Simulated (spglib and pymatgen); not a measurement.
Simulated powder pattern, Cu Kα1, λ = 1.54056 Å (kinematic, ideal powder, no thermal factors, no anomalous dispersion; the 14 strongest lines at most, above 1 %, up to 2θ = 90°):

```tsv
2θ (°)	I/Imax (%)
30.57	25
32.60	84
33.63	37
35.49	30
38.13	100
43.78	60
45.36	15
56.32	33
57.57	15
63.64	19
73.36	16
73.94	15
76.67	25
84.84	16
```

Problem. Which structure gives this pattern?
(A) Zr5Sb3, P6₃/mcm (No. 193), a = b = 8.4955 Å, c = 5.7813 Å, α = β = 90.00°, γ = 120.00°
(B) Zr2Sb, I4/mmm (No. 139), a = b = 4.1322 Å, c = 15.9749 Å, α = β = γ = 90.00°
(C) ZrSi2, Cmcm (No. 63), a = 3.6835 Å, b = 14.8711 Å, c = 3.6732 Å, α = β = γ = 90.00°
(D) ZrN, Fm-3m (No. 225), a = b = c = 4.5885 Å, α = β = γ = 90.00°

Solution. B, Zr2Sb, I4/mmm (No. 139), a = b = 4.1322 Å, c = 15.9749 Å, α = β = γ = 90.00°

Other candidates: ZrN, DFT-relaxed, Materials Project mp-1352; Zr5Sb3, DFT-relaxed, Materials Project mp-2649; ZrSi2, DFT-relaxed, Materials Project mp-1515.

The structure is the DFT-relaxed one (GGA, GGA+U or r2SCAN) of Materials Project entry mp-31379. By spglib and pymatgen, symprec 0.01 Å.
